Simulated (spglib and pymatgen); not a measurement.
## LaYbSe3 structure problem

Space group Cmcm (No. 63); a = 4.204 Å, b = 14.561 Å, c = 9.301 Å, α = β = γ = 90.00°

| atom | site | symmetry | x | y | z |
|---|---|---|---|---|---|
| La | 4c | m2m | 0.0000 | 0.2502 | 0.7500 |
| Yb | 4a | 2/m.. | 0.0000 | 0.0000 | 0.0000 |
| Se | 4c | m2m | 0.0000 | 0.1083 | 0.2500 |
| Se | 8f | m.. | 0.0000 | 0.3611 | 0.0778 |

Task: With the formal charges La +3, Yb +3, Se -2, give the electrostatic site potentials and the Ewald energy per formula unit.

Result: Ewald energy -120.89 eV per LaYbSe3 (-11664 kJ/mol). Potentials: La (4c) -23.99 V, Yb (4a) -23.59 V, Se (4c) 17.39 V, Se (8f) 16.07 V (zero of potential: the cell average). This is the point-charge term alone, without repulsion, polarisation or covalency.

Coordinates from mp-11784 of the Materials Project (computed, not measured). Worked out with spglib and pymatgen to 0.01 Å.
